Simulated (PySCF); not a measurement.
Gas-phase reaction: 4 CH2F → 2 CHF + 2 CH3 + F2

Energies from PySCF (xtb for GFN2), thermal terms from the rigid-rotor harmonic-oscillator model, ideal gas at 1 bar. † marks an energy on the PBE0/def2-TZVP geometry and frequencies; other levels use their own. MP2 and CCSD(T) freeze the core. 6-31G* has spherical d functions here. Open shells (unrestricted): CH2F (multiplicity 2), CH3 (multiplicity 2); the rest are closed-shell singlets. GFN2 has no spin-polarisation term. B3LYP is the form with VWN-RPA correlation. CH2F, CHF: computed as isolated molecules; such fragments, hydroxides, amides, oligomers or adducts are transient or little studied in the gas. MP2 isn't extrapolated to the basis-set limit; its ΔH°(298 K) is 759.4 kJ in def2-SVP and 755.3 kJ in def2-TZVPP. CCSD(T) isn't extrapolated to the basis-set limit; its ΔH°(298 K) is 703.9 kJ in def2-SVP and 700.7 kJ in def2-TZVPP. The harmonic model lacks anharmonicity and excited electronic states, which grow with temperature; levels with a mode under 35 cm⁻¹ are left out.

ΔH° and ΔS° at 298 K: B3LYP/6-31G* 719 kJ, 98 J/K; CCSD(T)/def2-SVP† 704 kJ, 93 J/K; CCSD(T)/def2-TZVPP† 701 kJ, 93 J/K; GFN2-xTB 703 kJ, 83 J/K; HF/6-31G* 771 kJ, 107 J/K; MP2/def2-SVP† 759 kJ, 93 J/K.

Task: With the heat capacities included, give log10 K (1 bar) at 800, 1200, 1400, 1600, 1800 K from B3LYP/6-31G*, CCSD(T)/def2-SVP†, CCSD(T)/def2-TZVPP†, GFN2-xTB, HF/6-31G*, MP2/def2-SVP†.

Result: 
```csv
T (K),B3LYP/6-31G*,CCSD(T)/def2-SVP†,CCSD(T)/def2-TZVPP†,GFN2-xTB,HF/6-31G*,MP2/def2-SVP†
800,-41.6,-40.9,-40.7,-41.5,-44.4,-44.6
1200,-25.9,-25.6,-25.5,-26.2,-27.5,-28.0
1400,-21.4,-21.2,-21.1,-21.9,-22.7,-23.3
1600,-18.1,-18.0,-17.9,-18.6,-19.1,-19.8
1800,-15.5,-15.4,-15.3,-16.1,-16.3,-17.0
```
